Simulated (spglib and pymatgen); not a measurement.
Total pair distribution g(r) of the ideal crystal, all pairs weighted alike, broadened by a Gaussian of σ = 0.08 Å:

| r (Å) | g(r) |
|---|---|
| 2.1 | 0.00 |
| 2.2 | 0.02 |
| 2.3 | 0.34 |
| 2.4 | 1.60 |
| 2.5 | 2.44 |
| 2.6 | 1.94 |
| 2.7 | 0.82 |
| 2.8 | 0.12 |
| 2.9 | 0.22 |
| 3.0 | 0.77 |
| 3.1 | 0.58 |
| 3.2 | 0.09 |
| 3.3 | 0.02 |
| 3.4 | 0.31 |
| 3.5 | 1.58 |
| 3.6 | 2.18 |
| 3.7 | 1.15 |
| 3.8 | 0.95 |
| 3.9 | 1.64 |
| 4.0 | 3.29 |
| 4.1 | 4.37 |
| 4.2 | 2.24 |
| 4.3 | 0.34 |
| 4.4 | 0.02 |
| 4.5 | 0.01 |
| 4.6 | 0.10 |
| 4.7 | 0.30 |
| 4.8 | 0.44 |
| 4.9 | 0.75 |
| 5.0 | 0.97 |
| 5.1 | 0.81 |
| 5.2 | 0.50 |
| 5.3 | 0.38 |
| 5.4 | 0.64 |
| 5.5 | 1.04 |
| 5.6 | 1.09 |
| 5.7 | 0.80 |
| 5.8 | 0.49 |
| 5.9 | 0.46 |
| 6.0 | 0.83 |

Task: To which candidate does the pair distribution belong?
A. TaTe4Os, Pmn2₁ (No. 31), a = 3.7731 Å, b = 12.5684 Å, c = 13.7570 Å, α = β = γ = 90.00°
B. TaTeBr9, P2₁/m (No. 11), a = 6.7870 Å, b = 11.6715 Å, c = 10.1757 Å, α = γ = 90.00°, β = 103.80°
C. TaTe4Ru, Pmn2₁ (No. 31), a = 3.7676 Å, b = 12.6466 Å, c = 13.6360 Å, α = β = γ = 90.00°
D. TaTe4Ir, Pmn2₁ (No. 31), a = 3.8081 Å, b = 12.6049 Å, c = 14.0999 Å, α = β = γ = 90.00°

Result: B, TaTeBr9, P2₁/m (No. 11), a = 6.7870 Å, b = 11.6715 Å, c = 10.1757 Å, α = γ = 90.00°, β = 103.80°

Other candidates: TaTe4Ir, DFT-relaxed, Materials Project mp-17287; TaTe4Ru, DFT-relaxed, Materials Project mp-1191708; TaTe4Os, DFT-relaxed, Materials Project mp-1190784.

The structure is the DFT-relaxed one (GGA, GGA+U or r2SCAN) of Materials Project entry mp-29716. By spglib and pymatgen, symprec 0.01 Å.
